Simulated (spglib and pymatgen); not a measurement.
# Ce(SiRu)$_{2}$ in I4/mmm

Space group I4/mmm (No. 139); a = b = 4.1971 Å, c = 9.7002 Å, α = β = γ = 90.00°

```csv
atom,site,symmetry,x,y,z
Ce,2a,4/mmm,0.0000,0.0000,0.0000
Si,4e,4mm,0.0000,0.0000,0.3655
Ru,4d,-4m2,0.0000,0.5000,0.2500
```

How many optical modes are there at Γ, of which symmetry, and which show in IR and Raman spectra?

Point group 4/mmm, 5 atoms in the primitive cell, 15 modes. Γ = A1g + B1g + 2Eg + 3A2u + 3Eu. Acoustic: A2u + Eu. IR active: 2A2u + 2Eu. Raman active: A1g + B1g + 2Eg. Silent: none. (Labels as in phonopy's character tables, standard setting.)

Coordinates from mp-3566 of the Materials Project (computed, not measured). By spglib and pymatgen, symprec 0.01 Å.
